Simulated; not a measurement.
Bond stretch in AsH, triplet.

Computed with FIC MRCISD+Q on CASSCF(6,5)/cc-pVTZ, cores with 3d frozen.

### Question
Relative to R = 1.53 Å, what are the energies at R = 1.45, 1.48, 1.76, 2.06 Å?

### Answer
6.8 kJ/mol at 1.45 Å, 2.7 kJ/mol at 1.48 Å, 29.2 kJ/mol at 1.76 Å, 104.9 kJ/mol at 2.06 Å.

The scan ran from 1.15 to 6.14 Å; beyond the distances shown one of the unrestricted levels run for this scan, shown here or not, changes its spin distribution in one step.
